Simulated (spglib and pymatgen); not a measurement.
## LaCu₂ in P6/mmm

Space group P6/mmm (No. 191); a = b = 4.300 Å, c = 3.851 Å, α = β = 90.00°, γ = 120.00°

| atom | site | symmetry | x | y | z |
|---|---|---|---|---|---|
| La | 1a | 6/mmm | 0.0000 | 0.0000 | 0.0000 |
| Cu | 2d | -6m2 | 0.3333 | 0.6667 | 0.5000 |

List all atoms of the conventional cell.

3 atoms, in fractional coordinates:

```
atom       x       y       z
----  ------  ------  ------
La    0.0000  0.0000  0.0000
Cu    0.3333  0.6667  0.5000
Cu    0.6667  0.3333  0.5000
```

Coordinates from mp-2051 of the Materials Project (computed, not measured). Worked out with spglib and pymatgen to 0.01 Å.
